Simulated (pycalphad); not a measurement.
Effect of Cu content in Al-Cu-Mg

Source of the numbers: pycalphad with the COST 507 light-alloy database (1999); pressure 1 atm. These are 1990s assessments: newer ones move some temperatures and phases. Amounts are mole fractions of atoms. Kinetics are ignored, which matters at the lower temperatures.

Q: One of these alloys has its liquidus at 914 K, its solidus at 811 K, and holds fcc 0.91, ALCU_THETA 0.07, SPHASE 0.02 at 420 K. Which?
A. Al-17.28Cu-0.4952Mg (wt.%)
B. Al-6.182Cu-0.5303Mg (wt.%)
C. Al-22.31Cu-0.4792Mg (wt.%)
D. Al-31.44Cu-0.4503Mg (wt.%)

A: B, Al-6.182Cu-0.5303Mg (wt.%). The others: Al-17.28Cu-0.4952Mg (wt.%), liquidus 882, solidus 809; Al-22.31Cu-0.4792Mg (wt.%), liquidus 865, solidus 808; Al-31.44Cu-0.4503Mg (wt.%), liquidus 827, solidus 804

Database names, with the compositions (at.%) that they take in these runs: ALCU_THETA: Al 67 Cu 32; SPHASE: Al 50 Cu 25 Mg 25.
